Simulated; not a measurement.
# Phonons of CaBPt in the AlB2 type, part 2 of 3

The plan: relax CaBPt in the AlB2 type, check its phonons, and, if the lattice is stable, compute its Eliashberg function and ρ(T).

DFT PBEsol, scalar-relativistic, plane waves, PAW; PAW set soft_1.

So far. Step 3 (Relaxing cell and atoms): The largest force is now zero by symmetry and the largest stress component 0.0020 GPa. Step 4 (Relaxing tightly for phonons): The largest force is now zero by symmetry and the largest stress component 4.0e-5 GPa, small enough for phonons. The relaxed cell has a = 3.644, c = 4.425 Å (conventional setting).

The structure was built from a prototype and need not be the compound's stable phase.

### 5. Lattice stability: q 2×2×2, k 6×6×4

Before any scattering is computed, the phonons show whether the structure is a minimum.

Contents of input.yaml:

```yaml
crystal:
  lattice:
    - [3.6438737624, 2.5282e-06, 0.0]
    - [-1.8219390707, 3.1556859824, 0.0]
    - [0.0, 0.0, 4.4248122887]
  atoms:
    - { symbol: Ca, position: [0.0, 0.0, 0.0] }
    - { symbol: B, position: [0.3333333333, 0.6666666667, 0.5] }
    - { symbol: Pt, position: [0.6666666667, 0.3333333333, 0.5] }
kpoints:
  mp_grid: { grid: [6, 6, 4] }
hamiltonian:
  xc: pbesol
  pseudopotentials: { kind: paw, paw: { folder: soft_1 }, xc_functional: pbe }
scf:
  occupations: { method: methfessel_paxton, width: 0.2 }
output:
  eigenvalues: true
phonons:
  method: dfpt
  qmesh: [2, 2, 2]
  temperatures: { t_max: 1000, t_step: 50 }
  qpath:
    path:
      - [[0.0, 0.0, 0.0], [0.5, 0.0, 0.0], [0.33333333, 0.33333333, 0.0], [0.0, 0.0, 0.0], [0.0, 0.0, 0.5], [0.5, 0.0, 0.5], [0.33333333, 0.33333333, 0.5], [0.0, 0.0, 0.5]]
      - [[0.5, 0.0, 0.5], [0.5, 0.0, 0.0]]
      - [[0.33333333, 0.33333333, 0.5], [0.33333333, 0.33333333, 0.0]]
    npoints: 10
```

The run is started by

```sh
> dft run input.yaml --threads 4 --pin off --max-ram 12288MiB --backend cpu --events-out ev --progress --plain --runs-dir out
```

Numbers of over 12 decimals in the logs are rounded to 6 here.

The program printed:

```text
[...]
Crystal: 3 atoms, lattice volume = 50.881 Å³
Basis set: ecut = 420 eV, 987 PW (Γ), exchange–correlation on 50×50×60 points (8 copies of the dense FFT grid, shifted against one another)
Bands: 20, of which v1, the nominal top of the filled ones, is band 16 counted from 1 (15 counted from 0)
Symmetry: 12 space group operations
k-points: 21 of 144 (time reversal used)
[...]
SCF iter   1: F=—  HF=-14341.022588 eV  |F-HF|=—  |Δ(HF+E_count)|=         —  Δρ=2.35e-1  dr2=5.43e1  ethr=3.10e-3  ⟨swp⟩=6.2  Hψ=2223  notcnv=0
[...]
SCF iter  11: F=-14333.317304 eV  HF=-14333.317304 eV  |F-HF|=3.64e-12  |Δ(HF+E_count)|=  2.00e-11  S|Δr|=    0.00e0  Δρ=6.86e-8  dr2=3.27e-12  ethr=1.00e-12  ⟨swp⟩=6.8  Hψ=2187  notcnv=0
SCF 1 converged in 11 iterations: F = -14333.317304 eV  dr2 = 3.27e-12
[...]
phonons: the bands overlap, so this run is a metal and interpolates without the dipole-dipole term. If the crystal is really an insulator or semiconductor, its LO-TO splitting is missing
NSCF: frozen V_eff on 21 k-points
[...]
DFPT response loops at q = (0, 0, 0) (fractional): preconditioner auto → Kerker (q_TF=auto, 2.512 Å⁻¹) (partly filled bands, converged f_vac=0.000); β = 1.00, the filter's whole step (`scf.mixing.beta` (0.50) is not read by the response loops under this deck's `scf.mixing.preconditioner`; to damp them name `kerker` or `kerker_dos`, under which they read `scf.mixing.beta`, and type it under 1.00, their step now; both keys bind the ground state too); Broyden in place of MSR1
[...]
SCF converged after 11 iterations
Stability not checked: this state was not tested for a lower state beside it, because cold or Methfessel-Paxton smearing, or corrected tetrahedra, fill the levels in a way that the test cannot read (fill_not_monotonic; see scf.lower_state_search)
Free energy (F): -14333.317304 eV
[...]
Internal energy: -14333.298474 eV  (E = F + TS)
E sigma→0 (E₀):  -14333.312597 eV
Entropy (-TS):   -0.018830 eV (-6.277 meV/atom)
Fermi energy:    12.619117 eV
[...]
--- Band table (eV; the first three rows and the last of 21) ---
  k-point 0: bands = [... 12 lower, 9.2522, 9.2522, 11.3617, 14.5192, 15.3893, 15.3893, 17.3749, 17.3749]
  k-point 1: bands = [... 12 lower, 9.2044, 9.2044, 10.3647, 14.9886, 15.7184, 15.7184, 17.4587, 17.4587]
  k-point 2: bands = [... 12 lower, 9.1513, 9.1513, 9.4424, 15.2625, 16.4621, 16.4621, 17.0402, 17.0402]
  k-point 20: bands = [... 12 lower, 8.5389, 9.3800, 10.5648, 11.2702, 13.1800, 13.3995, 17.5517, 17.9447]
--- Phonons (Γ-DFPT): 6 representative perturbations + reference (Σ response iterations 20) ---
  ASR residual: 3.978e-5 → 0.000e0 eV/Å²; symmetrization residual: 2.484e-6 eV/Å²
  ASR residual per site (eV/Å²): 1.08e-5 3.20e-5 3.98e-5
  Γ frequencies (cm⁻¹): 0.00 0.00 0.00 144.04 144.04 184.32 270.36 375.03 375.03
--- Phonons (arbitrary-q DFPT): 4 irreducible q on the 2×2×2 mesh ---
  q = [0.0000, 0.0000, 0.0000] (star 1, of the zone-centre solve; hermiticity 7.61e-7, symmetrization 5.31e-8): -0.00 -0.00 0.00 144.04 144.04 184.32 270.36 375.03 375.03
  q = [0.0000, 0.0000, -0.5000] (star 1, 6 solved perturbations in 243 linear systems a pass and spin channel, the states on 60 of 144 k-point pairs; hermiticity 3.26e-7, symmetrization 9.94e-8): 58.51 58.51 97.80 116.06 116.06 163.87 231.51 365.80 365.80
[...]
sum rule: each row above includes the acoustic sum rule's correction from the zone centre's row sums; it moved no ω² by more than (0.90 cm⁻¹)²
  mesh force constants: q→R imaginary residual 1.92e-17; ASR residual 3.978e-5 → 0.000e0 eV/Å²; symmetrization residual 7.105e-15 eV/Å²
  interpolated dispersion: 93 rows × 9 modes
  density of states and harmonic sums: on the 20×20×14 q-mesh, interpolated from the force constants of a 2×2×2 supercell (no non-analytic term)
  largest difference from the sums on the solved wave vectors: F 1.14e-1 eV, S 1.56e-4 and C_V 4.25e-5 eV/K
  zero-point energy: 0.101009 eV/cell   skipped modes (ω ≤ 0): 465, of them read as no rigid motion or as one in doubt: 462 (1.381e0 modes/cell left out, lowest -161.51 cm⁻¹)   left out of the sums: 1.54e-1 of the cell's modes: C_V's classical limit lies that fraction below 3 k_B per atom; for a crystal, a wire or a layer, F and S can be off by more, and a phonons.interpolated_qmesh denser along its periods is the remedy for the sampling
```

The job ended after 33 s (4 threads of Arm Neoverse V2, shared host; peak memory 0.53 GiB).

This step gave:

| Quantity | Value |
| --- | --- |
| share of imaginary modes in the plain interpolation between solved wavevectors | 0.1526 |
| highest frequency, solved or plainly interpolated | 473.2 cm⁻¹ |

Solved on the 2×2×2 mesh alone; all other wavevectors are interpolated. Phonon branches along the path, in cm⁻¹:

```tsv
point	branch 1	branch 2	branch 3	branch 4	branch 5	branch 6	branch 7	branch 8	branch 9
Γ	0	0	0	144	144	184	270	375	375
halfway	-19	33	79	149	160	185	195	394	428
M	-129	-30	85	101	159	179	226	411	473
halfway	-145	-52	85	110	176	178	220	424	469
K	-162	-62	86	117	176	198	206	440	461
halfway	-35	22	88	137	157	187	192	403	436
Γ	0	0	0	144	144	184	270	375	375
halfway	36	36	67	132	132	175	252	370	370
A	58	58	98	116	116	164	232	366	366
halfway	24	63	90	141	159	175	175	388	423
L	-60	-28	76	91	162	187	216	406	472
halfway	-81	-74	88	110	176	185	211	420	467
H	-101	-88	86	126	183	197	200	437	459
halfway	-47	84	87	136	151	177	182	397	432
A	58	58	98	116	116	164	232	366	366
jump to L	-60	-28	76	91	162	187	216	406	472
halfway	-101	-28	82	95	161	183	221	409	472
M	-129	-30	85	101	159	179	226	411	473
jump to H	-101	-88	86	126	183	197	200	437	459
halfway	-135	-77	86	122	180	199	202	438	460
K	-162	-62	86	117	176	198	206	440	461
```

The phonon branches as a text plot (rows in cm⁻¹):

```
    460 |     **********               **********      **********
    433 |   **    ********            *     **** **         *****
    407 |  *******      ***          * *****    ****   *****
    380 |***              *******  ****            ***
    354 |                        **                  **
    328 |
    301 |
    275 |*                  ***
    248 | **               *   ***
    222 |     ****** ***  *       **    *****       ********
    195 |** ***    **** ** ***      ***************    **   *****
    169 |  **  ************   ********* *****   ************ ****
    142 |******         ********   *****          ***
    116 |        *******        *****  *   ******   ***     *****
     89 |   **************      *********************************
     63 |  *              *    * ********          ****
     36 | ***            **** ***   **  *           *
     10 |**  *          *  ****       *
    -17 | *******        ***           ***      *  *   *****
    -43 |        **    **                 *       *
    -70 |     *    ****                  ****  ***     *      ***
    -96 |                                   ***         *   **
   -123 |      ***     *                                 *** **
   -149 |         *****                                        **
         Γ      M   K        Γ    A      L   H       A|L  M|H   K
```

Lowest modes at the softest wavevector of the mesh. The modes at q = (0.500, 0.000, 0.000) (shares of kinetic energy by element, %) (negative means imaginary):

```tsv
mode	frequency (cm⁻¹)	Ca %	B %	Pt %
1	-128.8	1	98	0
2	-29.6	4	6	90
3	84.6	2	0	98
4	100.7	2	4	94
5	159.1	96	1	3
6	179.1	97	2	1
```

Displacements in mode 1 (-128.8 cm⁻¹), the largest set to 1, in the home cell:
```
Ca1 0.00 0.00 0.06
B2  0.00 0.00 1.00
Pt3 0.00 0.00 0.02
```

Displacements in mode 6 (179.1 cm⁻¹), the largest set to 1, in the home cell:
```
Ca1  0.00  0.00  1.00
B2   0.00  0.00 -0.24
Pt3  0.00  0.00  0.05
```

Among the solved wavevectors the lowest mode, translations apart, is -129 cm⁻¹, imaginary.

### 6. Phonons: q 3×3×2, k 9×9×6

An imaginary mode on so few k-points may come from the sampling, so the phonons are repeated with another q and k mesh.

Edit input.yaml of step 5 so:

```diff
@@ -10,3 +10,3 @@
 kpoints:
-  mp_grid: { grid: [6, 6, 4] }
+  mp_grid: { grid: [9, 9, 6] }
 hamiltonian:
@@ -20,3 +20,3 @@
   method: dfpt
-  qmesh: [2, 2, 2]
+  qmesh: [3, 3, 2]
   temperatures: { t_max: 1000, t_step: 50 }
```

The program printed:

```text
[...]
Crystal: 3 atoms, lattice volume = 50.881 Å³
Basis set: ecut = 420 eV, 987 PW (Γ), exchange–correlation on 50×50×60 points (8 copies of the dense FFT grid, shifted against one another)
Bands: 20, of which v1, the nominal top of the filled ones, is band 16 counted from 1 (15 counted from 0)
Symmetry: 12 space group operations
k-points: 48 of 486 (time reversal used)
[...]
SCF iter   1: F=—  HF=-14341.014813 eV  |F-HF|=—  |Δ(HF+E_count)|=         —  Δρ=2.33e-1  dr2=5.28e1  ethr=3.10e-3  ⟨swp⟩=6.0  Hψ=5124  notcnv=0
[...]
SCF iter  12: F=-14333.413548 eV  HF=-14333.413548 eV  |F-HF|=3.64e-12  |Δ(HF+E_count)|=  3.64e-12  S|Δr|=    0.00e0  Δρ=6.31e-8  dr2=3.87e-12  ethr=1.00e-12  ⟨swp⟩=7.4  Hψ=4789  notcnv=0
the search or the solves at the SCF's close seem to have found levels that the self-consistency loop had missed (the run counts 1). By its estimate they hold under 1e-12 electrons; where the run keeps them, the occupations were computed again with them
SCF 1 converged in 12 iterations: F = -14333.413548 eV  dr2 = 3.87e-12
[...]
SCF converged after 12 iterations
[...]
Free energy (F): -14333.413548 eV
[...]
Internal energy: -14333.411482 eV  (E = F + TS)
E sigma→0 (E₀):  -14333.413032 eV
Entropy (-TS):   -0.002066 eV (-0.689 meV/atom)
Fermi energy:    12.622904 eV
[...]
--- Band table (eV; the first three rows and the last of 48) ---
  k-point 0: bands = [... 12 lower, 9.2747, 9.2747, 11.3717, 14.5114, 15.3745, 15.3745, 17.3594, 17.3594]
  k-point 1: bands = [... 12 lower, 9.2512, 9.2512, 10.8424, 14.7793, 15.5170, 15.5170, 17.4229, 17.4229]
  k-point 2: bands = [... 12 lower, 9.1998, 9.1998, 9.9217, 15.1388, 15.9608, 15.9608, 17.3753, 17.3753]
  k-point 47: bands = [... 12 lower, 8.5591, 9.3852, 10.5889, 11.2988, 13.1591, 13.4030, 17.5386, 17.9347]
[...]
ASR residual: 3.667e-5 → 0.000e0 eV/Å²; symmetrization residual: 2.486e-6 eV/Å²
  ASR residual per site (eV/Å²): 3.67e-5 1.20e-5 2.17e-5
  Γ frequencies (cm⁻¹): 0.00 0.00 0.00 141.74 141.74 191.20 287.32 455.10 455.10
--- Phonons (arbitrary-q DFPT): 6 irreducible q on the 3×3×2 mesh ---
[...]
interpolated dispersion: 93 rows × 9 modes
[...]
```

Run time: 2.9 min. Hardware: 4 threads; peak memory 1.1 GiB; 11 min of CPU time.

This step gave:

- share of imaginary modes in the plain interpolation between solved wavevectors: 0.0378
- highest frequency, solved or plainly interpolated: 553.6 cm⁻¹

Solved on the 3×3×2 mesh alone; all other wavevectors are interpolated. The phonon branches at the labelled points (cm⁻¹):

```tsv
point	branch 1	branch 2	branch 3	branch 4	branch 5	branch 6	branch 7	branch 8	branch 9
Γ	0	0	0	142	142	191	287	455	455
halfway	20	58	96	148	185	185	270	494	526
M	69	86	128	157	167	222	227	480	546
halfway	29	84	124	163	176	198	221	444	539
K	-66	85	124	139	185	203	204	410	529
halfway	-19	63	105	156	184	192	257	487	535
Γ	0	0	0	142	142	191	287	455	455
halfway	38	38	71	132	132	188	279	450	450
A	58	58	103	119	119	182	271	445	445
halfway	50	70	97	145	180	190	273	491	526
L	79	90	110	160	193	216	239	485	553
halfway	-26	86	126	170	190	204	219	446	552
H	-85	82	136	174	186	186	205	411	546
halfway	15	88	95	153	187	191	264	484	540
A	58	58	103	119	119	182	271	445	445
jump to L	79	90	110	160	193	216	239	485	553
halfway	74	88	119	159	182	222	231	482	549
M	69	86	128	157	167	222	227	480	546
jump to H	-85	82	136	174	186	186	205	411	546
halfway	-76	84	130	159	185	196	203	411	538
K	-66	85	124	139	185	203	204	410	529
```

The phonon branches as a text plot (rows in cm⁻¹):

```
    540 |    ************             *************    **********
    514 |   *            *           *             *
    487 |  ******       ****        *******      ***   *****
    460 |**      *     *   ******  **      *    *   **
    434 |         **  *          **         *  *      *
    407 |           **                       **             *****
    381 |
    354 |
    327 |
    301 |
    274 |****            **************           *****
    248 |    **         *              ****      *     *
    221 |     ****** ***                *****  **      *****
    194 |*****    ***** *********************************   *****
    168 |  *  *****   *****          * *********** *   ********
    141 |****** *  ***   ********  ****     ***   ***      ******
    115 |    *** ********        ***     ***   ***  *******    **
     88 |   *  ********* **     ** ******************  **********
     61 |  *******      ** *   * ******** *        ****  ***
     35 |*** **   *       *** ***          *       *
      8 |*  *               **                    *
    -18 |***           ******                    *
    -45 |          *  *                     *   *
    -72 |           **                       ***            *****
         Γ      M   K        Γ    A      L   H       A|L  M|H   K
```

Lowest modes at the softest wavevector of the mesh. Modes at q = (-0.333, -0.333, 0.500), with each element's share of the kinetic energy (negative means imaginary):

```tsv
mode	frequency (cm⁻¹)	Ca %	B %	Pt %
1	-84.9	9	13	78
2	82.4	5	0	95
3	136.2	0	0	100
4	174.5	18	82	0
5	185.6	91	0	9
6	186.4	95	0	5
```

Displacements in mode 1 (-84.9 cm⁻¹), the largest set to 1, in the home cell (x, y, z of the real part, then of the imaginary part):
```
Ca1  0.00  0.00  0.61  0.00  0.00  0.00
B2   0.00 -1.00  0.00  1.00  0.00  0.00
Pt3  0.50  0.29  0.00  0.29 -0.50  0.00
```

Displacements in mode 2 (82.4 cm⁻¹), the largest set to 1, in the home cell (x, y, z of the real part, then of the imaginary part):
```
Ca1  0.30  0.17  0.00 -0.17  0.30  0.00
B2   0.00  0.00  0.00  0.00  0.00  0.00
Pt3  0.00  0.00  1.00  0.00  0.00  0.00
```

The modes has structure finer than the step of the table below, so its rows give means over 25 cm⁻¹, whole bins alone (the curve runs from -92.1 to 580 cm⁻¹). Peaks (cm⁻¹: height): B 275.7: 0.0152, 487.1: 0.0290, 546.2: 0.0398; Ca 186.9: 0.0638; Pt 85.5: 0.0458, 119.3: 0.0239, 186.9: 0.00782.

Phonopy on the run's constants, 17x17x13 mesh, Gaussian sigma 4.8 cm⁻¹. Table of modes by wavenumber; means over each step; values in 1/cm⁻¹/cell:

```tsv
wavenumber (cm⁻¹)	B	Ca	Pt
-75	2.2e-4	1.1e-4	0.00158
-50	3.7e-4	1.4e-4	0.00318
-25	4.1e-4	3.0e-4	0.00504
0	2.1e-4	2.8e-4	0.00320
25	5.5e-4	7.4e-4	0.00945
50	8.5e-4	0.00120	0.0167
75	8.9e-4	0.00162	0.0284
100	4.1e-4	0.00134	0.0246
125	1.2e-4	0.00546	0.0165
150	0.00131	0.0243	0.00166
175	0.00377	0.0380	0.00312
200	0.00426	0.0340	0.00285
225	0.00884	0.0117	4.1e-4
250	0.00909	4.3e-4	1.5e-4
275	0.0112	1.8e-4	2.1e-4
300	6.3e-4	1.3e-5	1.4e-5
325	0	0	0
350	0	0	0
375	0	0	0
400	4.4e-4	0	6.4e-5
425	0.00364	0	4.5e-4
450	0.00800	6.4e-6	6.0e-4
475	0.0199	2.6e-5	0.00109
500	0.0115	2.3e-5	5.2e-4
525	0.00890	3.2e-5	1.3e-4
550	0.0242	6.7e-5	1.6e-4
```

No LO-TO term; unit eigenvectors of the mass-weighted matrix. The modes at Γ (shares of kinetic energy by element, %):

```tsv
mode	frequency (cm⁻¹)	symmetry	Ca %	B %	Pt %
1	0.0	unnamed	16	4	79
2	0.0	unnamed	16	4	79
3	0.0	unnamed	16	4	79
4	141.7	E'	83	0	16
5	141.7	E'	83	0	16
6	191.2	A2''	81	1	18
7	287.3	A2''	2	95	3
8	455.1	E'	0	95	4
9	455.1	E'	0	95	4
```

Displacements in mode 4 (141.7 cm⁻¹), the largest set to 1:
```
Ca1  0.23  1.00  0.00
B2  -0.02 -0.08  0.00
Pt3 -0.05 -0.20  0.00
```

Displacements in mode 9 (455.1 cm⁻¹), the largest set to 1:
```
Ca1 -0.03  0.00  0.00
B2   1.00  0.00  0.00
Pt3 -0.05  0.00  0.00
```

Among the solved wavevectors the lowest mode, translations apart, is -84.9 cm⁻¹, imaginary.

[end of part 2 of 3]

[Logs are printed without paths, hosts, clocks, repeated set-up lines and the standing remarks that a program may print on its own settings, such as how far it seeks lower states.]

[Hosts, paths, dates, database ids (printed as entryN), source tags and the programs' standing remarks are cut or masked in the printed files.]
